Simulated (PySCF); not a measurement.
Gas-phase reaction: 2 H₂BNH₂ = 2 BH₃ + 2 N + H₂

Method: PySCF energies (xtb for GFN2) plus ideal-gas RRHO corrections (1 bar). † marks an energy on the PBE0/def2-TZVP geometry and frequencies; other levels use their own. MP2 and CCSD(T) freeze the core. Open shells (unrestricted): N (multiplicity 4); the rest are closed-shell singlets. GFN2 has no spin-polarisation term. H₂BNH₂: computed as isolated molecules; such fragments, hydroxides, amides, oligomers or adducts are transient or little studied in the gas. MP2 isn't extrapolated to the basis-set limit; its ΔH°(298 K) is 1259.5 kJ in def2-SVP and 1309.0 kJ in def2-TZVPP. CCSD(T) isn't extrapolated to the basis-set limit; its ΔH°(298 K) is 1209.1 kJ in def2-SVP and 1249.2 kJ in def2-TZVPP. The harmonic model lacks anharmonicity and excited electronic states, which grow with temperature; levels with a mode under 35 cm⁻¹ are left out.

ΔH° and ΔS° at 298 K: CCSD(T)/def2-TZVPP† 1249 kJ, 357 J/K; GFN2-xTB 1912 kJ, 357 J/K; MP2/def2-SVP† 1259 kJ, 357 J/K; PBE/def2-SVP 1442 kJ, 357 J/K.

With the heat capacities included, give log10 K (1 bar) at 500, 600, 1200, 1800, 2000 K from CCSD(T)/def2-TZVPP†, GFN2-xTB, MP2/def2-SVP†, PBE/def2-SVP.


| T (K) | CCSD(T)/def2-TZVPP† | GFN2-xTB | MP2/def2-SVP† | PBE/def2-SVP |
|---|---|---|---|---|
| 500 | -111.6 | -180.9 | -112.7 | -131.8 |
| 600 | -89.7 | -147.5 | -90.6 | -106.5 |
| 1200 | -34.8 | -63.7 | -35.3 | -43.3 |
| 1800 | -16.5 | -35.8 | -16.8 | -22.2 |
| 2000 | -12.9 | -30.3 | -13.1 | -18.0 |
